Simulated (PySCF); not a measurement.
Gas-phase reaction: 2 MgI + I₂ → 2 MgI₂

Method: PySCF energies plus ideal-gas RRHO corrections (1 bar). The comparison is the NASA 1993 polynomial table, which mixes measured and estimated data. After a fit of one offset per element over all species, the range-separated, M06-2X, PBE0/def2-QZVP and CCSD(T)/def2-TZVPP enthalpies, where run, lie to one side of the table for MgI (+23 kJ/mol), I₂ (+16 kJ/mol): a fault of the table's entry, another state or a shared error of the levels is possible; this was not checked at source. † marks an energy on the PBE0/def2-TZVP geometry and frequencies. MP2 freezes the core. Open shells (unrestricted): MgI (multiplicity 2); the rest are closed-shell singlets. B3LYP is the form with VWN-RPA correlation. For Mg the outer core is correlated in a valence basis, which is rough. I: scalar-relativistic def2 core potential, no spin-orbit coupling. For this reaction the table lies outside the span of B3LYP, CCSD(T), M06-2X, MP2, PBE0, r2SCAN, ωB97M-V, ωB97X-V in their largest bases here; which side is off was not settled. MP2 isn't extrapolated to the basis-set limit. The table's entry may be an old estimate for MgI, MgI₂ (not checked at source).

```json
[
 {"level": "table", "ΔH°(298 K), kJ": "-432.1"},
 {"level": "B3LYP/def2-TZVP†", "ΔH°(298 K), kJ": "___"},
 {"level": "M06-2X/def2-TZVP†", "ΔH°(298 K), kJ": "-498.0"},
 {"level": "MP2/def2-TZVPP†", "ΔH°(298 K), kJ": "-519.3"},
 {"level": "r2SCAN/def2-TZVP†", "ΔH°(298 K), kJ": "___"},
 {"level": "ωB97X-V/def2-TZVP†", "ΔH°(298 K), kJ": "___"}
]
```

**Question.** Some entries are withheld; supply them.

**Answer.** 
- B3LYP/def2-TZVP†, ΔH°(298 K), kJ: -485.0
- r2SCAN/def2-TZVP†, ΔH°(298 K), kJ: -500.8
- ωB97X-V/def2-TZVP†, ΔH°(298 K), kJ: -524.3
